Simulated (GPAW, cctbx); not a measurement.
# Ba3Zn: deformation density and structure factors from DFT

Question: by how much does bonding change the X-ray structure factors of Ba3Zn, and what does a routine refinement make of it?

The start was made by putting kin elements into a known structure type; the compound need not exist, or be stable, in this form. All numbers below are calculated.

**1. Relax the structure**

The density hangs on the geometry, so cell and atoms are relaxed first, with the symmetry held. The cutoff is set higher than for the density because stress converges slowly with plane waves.

Settings: GPAW 26.7.0, PBE, 570 eV, 5×5×5 k-points, Fermi–Dirac width 0.1 eV, BFGS to 0.03 eV/Å.

```text
cell
1.0
    -3.999000000    0.000000000    0.000000000
     0.000000000    0.000000000   -6.736000000
     1.999500000   -6.405000000    3.368000000
Ba Zn
3 1
Direct
0.236300000 0.228500000 0.472600000
0.763700000 0.755900000 0.527400000
0.000000000 0.344600000 0.000000000
0.500000000 0.830900000 0.000000000
```

```console
$ OMP_NUM_THREADS=1 mpirun -n 4 gpaw python run.py > gpaw.log
```

```text
BFGS:    0       -6.355804        0.495634
BFGS:    1       -6.364531        0.481061
BFGS:    2       -6.527648        0.371550
BFGS:    3       -6.645069        0.414094
...
BFGS:   18       -6.996956        0.037310
BFGS:   19       -6.997317        0.033249
BFGS:   20       -6.997989        0.025655
cell  4.3674 6.9062 7.8093  116.24 106.24 90.00
volume 200.741 A^3, largest force 0.020 eV/A, largest stress 0.08 GPa
```

The cell moved far, while the k-mesh and basis were chosen for the start, so the final shape may be somewhat biased.

After 20 steps the volume has changed by +16.3 % and the energy by -0.642 eV; the largest stress left is 0.08 GPa. It took 32 min on 4 cores of Arm Neoverse N1 (shared host), peak memory 1.8 GiB.

Relaxed structure: Imm2 (no. 44), a = 4.3674 Å, b = 13.3106 Å, c = 6.9062 Å, α = 90.00°, β = 90.00°, γ = 90.00°.

| atom | mult. | x | y | z |
| --- | --- | --- | --- | --- |
| Ba1 | 4 | 0 | 0.8091 | 0.0608 |
| Ba2 | 2 | 0 | 0 | 0.5575 |
| Zn1 | 2 | 1/2 | 0 | 0.1610 |

**2. Density and charge transfer**

X-rays see the whole electron density, so the PAW density is rebuilt with its core regions. Subtracting spherical free atoms from the same code cancels the cores and leaves the deformation density Δρ, the part due to bonding.

Settings: PBE, 450 eV, 6×6×6 k-points, Fermi–Dirac width 0.1 eV; primitive cell of 4 atoms.

```console
$ OMP_NUM_THREADS=1 mpirun -n 4 gpaw python run.py > gpaw.log
```

```text
|iter:   1|       0s |   -7.211845 | +0.38 |       |
|iter:   2|       7s |   -7.338720 | -1.44 | -1.27 |
|iter:   3|      14s |   -6.973537 | -1.58 | -1.33 |
...
|iter:  22|     118s |   -6.873722c| -6.59 | -6.22c|
|iter:  23|     121s |   -6.873721c| -6.92 | -6.02c|
|iter:  24|     125s |   -6.873720c| -7.62c| -6.19c|
```

```text
gpts.py:43: UserWarning: Initial realspace grid (24,35,40) inconsistent with symmetries.
gpts.py:43: UserWarning: Initial realspace grid (24,35,40) inconsistent with symmetries.
gpts.py:43: UserWarning: Initial realspace grid (24,35,40) inconsistent with symmetries.
gpts.py:43: UserWarning: Initial realspace grid (24,35,40) inconsistent with symmetries.
gpts.py:70: UserWarning: Using symmetrized grid: (40,40,40).
gpts.py:70: UserWarning: Using symmetrized grid: (40,40,40).
gpts.py:70: UserWarning: Using symmetrized grid: (40,40,40).
gpts.py:70: UserWarning: Using symmetrized grid: (40,40,40).
grid (80, 80, 80)  electrons 198.000  moved by bonding 0.574 e
deformation density beyond 0.5 A of the nuclei: max 0.026, min -0.045 e/A^3
atom        x       y       z   Voronoi charge  moment
Ba1    0.1909  0.1301  0.3817      0.025       0.00
Ba2    0.8091  0.7484  0.6183      0.025       0.00
Ba3    0.0000  0.4425  0.0000      0.077       0.00
Zn4    0.5000  0.8390  0.0000     -0.127       0.00
mean inner potential of superposed free atoms 13.601 V
total magnetic moment 0.000 muB
```

Deformation density in a plane through the shortest contact of the Ba atom at the origin, in 0.01 e/Å³ (clipped at ±99); x from -1.6 to 5.0 Å, y from 2.4 down to -2.4 Å:

```text
  0   0   1   1   0  -1   0   1   1   1   0   0   0   0   0   0
 -1   0   0   1   1   1   1   1   1   1   0   0   0   0   0   0
 -1  -1   0   0   1   1   1   1   1   1   1   1   1   1   1   1
 -1  -1   0   1   1   1   0   0   1   1   1   1   1   1   1   1
  0   0   1  -1  -1   1   0   0   1   1  -1  -3  -2   0   1   1
  0   1   0  -1   .  -2   1   1   1   0  -3   .  -4  -3   1   1
  0   2  -1   .   .  -3   1   1   1   0  -4   .   .  -3   1   1
  0   1   1  -1   .  -2   1   1   1   0  -3   .  -4  -3   1   1
  0   0   2   1   0   1   0   0   1   1  -1  -2  -3   0   1   1
  0   0   0   1   2   0  -1   0   0   1   1   1   1   1   1   1
  0   0   0   0   0   0  -1  -1   0   0   1   1   1   1   1   1
  0   0   0   0   0   0  -1  -1   0   0   1   1   0   0   1   1
  0   0   0   0   0   0   0   0   0   1   0   1   0   0   1   1
```

Atoms in or within 0.15 Å of the plane: Ba (0.0, 0.0), Zn (3.4, 0.0) Å. Dots mark points within about 0.45 Å of a nucleus; large values next to them are atomic features.

Zn gains most (-0.13 e) and Ba loses most (+0.04 e), in averages over each element's sites, as electronegativity suggests. Along the shortest contact from the Ba atom at the map's origin, Ba–Zn at 3.42 Å, Δρ is +0.01 e/Å³ at the midpoint: little piles up between the atoms, as is usual in a metallic crystal, which this run finds. Point values carry grid noise of about 0.01 e/Å³. The run needed 24 iterations, 2.4 min.

**3. From the density to structure factors**

The Fourier components of Δρ, added to those of the free atoms, give the static X-ray structure factors; the Mott–Bethe relation turns them into the Fourier components V of the potential that fast electrons feel.

```text
static structure factors of the conventional cell: F in electrons, V (Mott-Bethe) in volts
   h  k  l      d  |F| table  |F| free   |F| DFT   change   |V| free  |V| DFT  change %
   0  2  0  6.6553     7.600     7.550     7.574    0.024     0.246    0.258      4.9
   0  1  1  6.1302    39.800    39.817    40.051    0.233     0.803    0.708    -11.9
   1  1  0  4.1497   117.400   117.542   117.625    0.083     3.104    3.088     -0.5
   0  3  1  3.7329   232.558   232.713   232.821    0.108     5.494    5.477     -0.3
   1  0  1  3.6912    61.924    61.967    62.047    0.081     1.506    1.493     -0.9
   0  0  2  3.4531   308.638   308.737   308.747    0.010     6.735    6.733     -0.0
   0  4  0  3.3277   164.004   164.018   163.845   -0.172     3.398    3.419      0.6
   1  2  1  3.2280   278.411   278.432   278.421   -0.011     5.789    5.790      0.0
   1  3  0  3.1125   126.471   126.441   126.229   -0.212     2.507    2.530      0.9
   0  2  2  3.0651    53.361    53.335    53.335    0.000     1.030    1.028     -0.2
   1  1  2  2.6543   150.126   150.146   150.328    0.182     2.835    2.820     -0.5
   0  5  1  2.4840   124.666   124.548   124.346   -0.202     2.213    2.227      0.6
   1  4  1  2.4716   116.091   115.969   115.712   -0.257     2.052    2.070      0.9
   0  4  2  2.3961   124.837   124.768   124.661   -0.107     2.191    2.198      0.3
```

The largest X-ray change is -0.26 e on 141, 0.2 % of |F|. For electrons V goes as (Z − F)/g², so a change of F counts against Z − F, which is small at low angle and wherever the atoms' terms cancel: |V| of 011 moves by -11.9 % (0.80 to 0.71 V) against +0.6 % in |F|. The last three rows still change by up to 0.26 e; the table stops while the angles are still low. The tabulated Hartree–Fock atoms differ from the free DFT atoms by up to 0.16 e, so the choice of reference atom matters too.

**4. Refining ordinary atoms against data with bonding**

Routine crystallography fits spherical atoms. To see the bias, intensities are simulated from tabulated atoms plus the DFT change ΔF, so that bonding alone can misfit (6678 reflections of the full sphere, merged to the counts below, to 0.5 Å, 0.5 % proportional noise plus counting noise, assumed isotropic U as listed, Δρ smeared by the mean U) and refined with cctbx over different ranges.

| range | data | R1 | GooF | U Ba1 (true 0.0057) | U Ba2 (true 0.0057) | U Zn1 (true 0.0073) | largest shift (Å) | Δρ max, min (e/Å³) |
| --- | --- | --- | --- | --- | --- | --- | --- | --- |
| all data | 1861 | 0.0048 | 0.93 | 0.0057 | 0.0057 | 0.0073 | 0.0003 | 0.21, -0.20 |
| low resolution, d > 0.84 | 425 | 0.0032 | 0.88 | 0.0056 | 0.0057 | 0.0072 | 0.0003 | 0.11, -0.10 |
| high order, d < 0.75 | 1273 | 0.0058 | 0.94 | 0.0057 | 0.0057 | 0.0073 | 0.0003 | 0.19, -0.17 |
| occupancies free, d > 0.7 | 705 | 0.0037 | 0.92 | 0.0057 | 0.0057 | 0.0072 | 0.0002 | 0.13, -0.12 |

With all data GooF is 0.93, so at this noise the bonding hardly shows; the top residual peak, near noise level, lies 2.02 Å from Ba and 2.44 Å from Zn. No U is off by more than 3 s.u. at low resolution. With Ba1 held at 1 and the scale free, the other occupancies refine to Ba2 1.000(0.001) and Zn1 1.000(0.001), within three s.u. of full.

**5. Answer**

Bonding moves 0.57 e in the primitive cell of Ba3Zn and changes the structure factors of the conventional cell in the table above by at most 0.26 e (141, 0.2 %), and among reflections above 2 % of the strongest by up to 0.6 % (011). The shortest bond, Ba–Zn, has Δρ = +0.01 e/Å³ at its midpoint, with no localised bond charge. With all data GooF is 0.93, so at this noise the bonding hardly shows. Limits: static density, frozen cores, no spin–orbit coupling.

[Outputs are excerpts: Python notices, other lines and further rows are left out; steps that failed or that the build refused (PBEsol, TPSS) are not shown.]

[Logs are printed without paths, hosts, clocks, repeated set-up lines and the standing remarks that a program may print on its own settings, such as how far it seeks lower states.]
